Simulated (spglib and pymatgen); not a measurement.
```cif
data_Cu4Si4Tb2
_chemical_formula_sum 'Tb2 Si4 Cu4'
_space_group_name_H-M_alt 'I4/mmm'
_space_group_IT_number 139
_space_group_name_Hall '-I 4 2'
_cell_length_a 3.97745
_cell_length_b 3.97745
_cell_length_c 9.85960
_cell_angle_alpha 90.000
_cell_angle_beta 90.000
_cell_angle_gamma 90.000
loop_
_atom_site_label
_atom_site_type_symbol
_atom_site_symmetry_multiplicity
_atom_site_Wyckoff_symbol
_atom_site_fract_x
_atom_site_fract_y
_atom_site_fract_z
_atom_site_occupancy
Tb1 Tb 2 a 0.00000 0.00000 0.00000 1
Si1 Si 4 e 0.00000 0.00000 0.38085 1
Cu1 Cu 4 d 0.00000 0.50000 0.25000 1
```

### Question
Describe the stacking of atomic layers parallel to (100) and the surface mesh of an ideal cut.

### Answer
Surface mesh 3.977 Å × 9.860 Å, angle 90.0°, area 39.22 Å². The stacking repeats (up to a lateral shift) every 1.989 Å. Layers (atoms within 0.1 Å grouped), per mesh:

| layer | height (Å) | atoms | gap to next (Å) |
|---|---|---|---|
| 1 | 0.00 | Cu2 Si2 Tb | 1.99 |

Structure: Materials Project mp-3456, relaxed with DFT. Analysis: spglib and pymatgen, 0.01 Å.
